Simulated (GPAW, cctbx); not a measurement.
# HfTi3N4: what bonding does to one electron reflection, worked out

HfTi3N4, Pm-3m (no. 221), a = 4.3490 Å, b = 4.3490 Å, c = 4.3490 Å, α = 90.00°, β = 90.00°, γ = 90.00°.

```csv
atom,mult.,x,y,z
Hf1,1,0,0,0
Ti1,3,0,1/2,1/2
N1,3,1/2,0,0
N2,1,1/2,1/2,1/2
```

The cell is our own: ordered rocksalt alloy in the eight-atom cube, 1 of 4 Ti sites given to Hf.

A DFT run (GPAW, PBE, 600 eV, 7×7×7 k-points, Fermi–Dirac width 0.1 eV) gives the static X-ray structure factor of 111 as 89.311 e for the conventional cell; superposed free atoms give 90.680 e. **Problem.** Find the Fourier component V of the crystal potential and the two-beam extinction distance at 200 kV in both cases.

## Step 1: Geometry

The cell volume is Ω = 82.25 Å³ and d(111) = 2.5109 Å, so g = 1/d = 0.3983 Å⁻¹.

## Step 2: The nuclei

Electrons feel nuclei as well as electrons, so the nuclear charges are summed with the same phases.

Phase sums Σ exp(2πi h·x), turned so that the total is real and positive: Hf +1.000, Ti +3.000, N -4.000. Then F_Z = 72 × (+1.000) + 22 × (+3.000) + 7 × (-4.000) = 110.00 e. The electron term has the same sign for this reflection.

## Step 3: Mott–Bethe

Poisson's equation, term by term, gives V = (e/4πε₀)(F_Z − F)/(πΩg²), with e/4πε₀ = 14.3996 V Å.

The prefactor is 14.3996 × 2.5109²/(π × 82.25) = 0.35132 V per electron. Free atoms: (110.00 − 90.680) × 0.35132 = 6.787 V. Crystal: (110.00 − 89.311) × 0.35132 = 7.268 V. F changes by -1.51 % and V by +7.1 %: the same 1.37 e is measured against F_Z − F = 19.3 e in place of F = 90.7 e.

## Step 4: Extinction distance

In the two-beam case ξ = 1/(λU) with U = 2γm₀eV/h², that is ξ = 150.41 V Å²/(γλV).

At 200 kV, λ = 0.02508 Å and γ = 1.3914. Free atoms: ξ = 635 Å. Crystal: ξ = 593 Å. The thickness fringes go as sin²(πt/ξ), so the two patterns slip by a quarter of a period when t|1/ξ₁ − 1/ξ₀| = 1/4, at t ≈ 224 nm. Thermal motion, absorption and many-beam coupling, left out here, change a real pattern.

## Step 5: Answer

V(111) is 7.27 V against 6.79 V, and ξ is 593 against 635 Å. Limits: static atoms, two beams; no Hubbard U on Ti.

Run times and hardware (HfTi3N4), on shared hosts:

| program | run | level | atoms | k-mesh | cutoff | hardware | wall time |
| --- | --- | --- | --- | --- | --- | --- | --- |
| GPAW | relaxation | PBE | 8 | 5×5×5 | 900 eV | 4 MPI ranks of Intel Xeon at 2.50GHz (Skylake/Cascade Lake) | 2.1 min |
| GPAW | SCF and density | PBE | 8 | 7×7×7 | 600 eV | 4 MPI ranks of Intel Xeon at 2.50GHz (Skylake/Cascade Lake) | 59 s |
| cctbx | structure factors | – | – | – | – | 1 thread of Intel Xeon at 2.50GHz (Skylake/Cascade Lake) | 0.68 s |

Each time is that of one step. Some steps read the files of earlier runs, which need not all be listed here.

[Outputs are excerpts: Python notices, other lines and further rows are left out; steps that failed or that the build refused (PBEsol, TPSS) are not shown.]

[Logs are printed without paths, hosts, clocks, repeated set-up lines and the standing remarks that a program may print on its own settings, such as how far it seeks lower states.]
